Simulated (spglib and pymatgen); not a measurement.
**LiAlH$_{4}$: a form to analyse**

```
CELL_PARAMETERS angstrom
     -2.28788     2.28788     5.10906
      2.28788    -2.28788     5.10906
      2.28788     2.28788    -5.10906
ATOMIC_POSITIONS crystal
  Li 0.25000 0.75000 0.50000
  Li 0.50000 0.50000 0.00000
  Al 0.75000 0.25000 0.50000
  Al 0.00000 0.00000 0.00000
  H  0.58044 0.50765 0.42003
  H  0.25765 0.33762 0.42721
  H  0.08762 0.16041 0.57997
  H  0.91041 0.83044 0.57279
  H  0.16956 0.74235 0.07997
  H  0.49235 0.91238 0.07279
  H  0.66238 0.08959 0.92003
  H  0.83959 0.41956 0.92721
```

Task: Give it as an XYZ file.

Result: 
```xyz
12
Lattice="-2.2879 2.2879 5.1091 2.2879 -2.2879 5.1091 2.2879 2.2879 -5.1091" Properties=species:S:1:pos:R:3 pbc="T T T"
Li     2.2879     0.0000     2.5545
Li     0.0000     0.0000     5.1091
Al     0.0000     2.2879     2.5545
Al     0.0000     0.0000     0.0000
H      0.7944     1.1275     3.4132
H      1.1604     0.7944     0.8586
H      1.4934     1.1604    -1.6959
H      1.1275     1.4934     5.9677
H      1.4934    -1.1275     4.2504
H      1.1275    -0.7944     6.8050
H      0.7944     3.4154    -0.8586
H      1.1604     3.0823     1.6959
```

Structure: Materials Project mp-976291, relaxed with DFT. Analysis: spglib and pymatgen, 0.01 Å.
